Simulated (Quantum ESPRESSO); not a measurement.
Worked example: self-consistent single point of MgS (Fm-3m, 2 atoms in the cell) in Quantum ESPRESSO.

Method of the run: PBE, PseudoDojo standard norm-conserving (PBE) pseudopotentials (plane waves; Quantum ESPRESSO).

The change in words: lattice scaled by 0.98. Reference geometry:
```
CELL_PARAMETERS angstrom
      0.00000     2.58050     2.58050
      2.58050     0.00000     2.58050
      2.58050     2.58050     0.00000
ATOMIC_POSITIONS crystal
  Mg 0.00000 0.00000 0.00000
  S  0.50000 0.50000 0.50000
```

Reference input (self-consistent single point, DFT, PBE, plane waves, PseudoDojo standard norm-conserving (PBE) pseudopotentials): ecutwfc = 85 Ry; occupations = smearing; smearing = fd; degauss = 0.000734986 Ry; potentials = {Mg: Mg.upf, S: S.upf}; K_POINTS = automatic 9 9 9 0 0 0; conv_thr = 1e-10 Ry; mixing_beta = 0.4. This run's input differs from it in these lines:

```diff
@@ -27,3 +27,3 @@
 Mg    0.0000000000    0.0000000000    0.0000000000
-S     2.5805000000    2.5805000000    2.5805000000
+S     2.5288900000    2.5288900000    2.5288900000
 K_POINTS automatic
@@ -31,5 +31,5 @@
 CELL_PARAMETERS angstrom
-   0.0000000000     2.5805000000     2.5805000000
-   2.5805000000     0.0000000000     2.5805000000
-   2.5805000000     2.5805000000     0.0000000000
+   0.0000000000     2.5288900000     2.5288900000
+   2.5288900000     0.0000000000     2.5288900000
+   2.5288900000     2.5288900000     0.0000000000
```

The program printed (abridged):

```
     Self-consistent Calculation

     iteration #  1     ecut=    85.00 Ry     beta= 0.40

---- Real-time Memory Report at c_bands before calling an iterative solver
            68 MiB given to the printing process from OS
            38 MiB allocation reported by mallinfo(arena+hblkhd)
------------------

     Threshold (ethr) on eigenvalues was too large:
     Diagonalizing with lowered threshold

---- Real-time Memory Report at c_bands before calling an iterative solver
            72 MiB given to the printing process from OS
            41 MiB allocation reported by mallinfo(arena+hblkhd)
------------------

   [... lines left out ...]

---- Real-time Memory Report at c_bands before calling an iterative solver
            83 MiB given to the printing process from OS
            50 MiB allocation reported by mallinfo(arena+hblkhd)
------------------

     total energy              =    -141.00427449 Ry
     estimated scf accuracy    <          5.7E-10 Ry

     iteration # 10     ecut=    85.00 Ry     beta= 0.40

---- Real-time Memory Report at c_bands before calling an iterative solver
            85 MiB given to the printing process from OS
            51 MiB allocation reported by mallinfo(arena+hblkhd)
------------------
     End of self-consistent calculation

     the Fermi energy is     9.3799 ev

!    total energy              =    -141.00427449 Ry
     estimated scf accuracy    <          1.3E-13 Ry
     smearing contrib. (-TS)   =       0.00000000 Ry
     internal energy E=F+TS    =    -141.00427449 Ry

     convergence has been achieved in  10 iterations

     Forces acting on atoms (cartesian axes, Ry/au):

     atom    1 type  1   force =     0.00000000    0.00000000   -0.00000000
     atom    2 type  2   force =     0.00000000    0.00000000    0.00000000

     Total force =     0.000000     Total SCF correction =     0.000000

          total   stress  (Ry/bohr**3)                   (kbar)     P=       91.69
   0.00062332   0.00000000   0.00000000           91.69        0.00        0.00
   0.00000000   0.00062332   0.00000000            0.00       91.69        0.00
  -0.00000000   0.00000000   0.00062332           -0.00        0.00       91.69

   JOB DONE.
```

The run converged in 10 iterations. Against the reference run the free energy goes up by 38.3 meV/atom, the pressure goes from 3.24 to 9.17 GPa and the gap on the mesh goes from 2.969 to 3.097 eV.

The starting cell has typed, rounded lattice constants, without a prior relaxation at this level. Its lattice was rescaled by a random factor within 2.5 % of one. For this run, on top of that: lattice scaled by 0.98. With a pressure of about 9 GPa the cell is away from its equilibrium volume at this level.
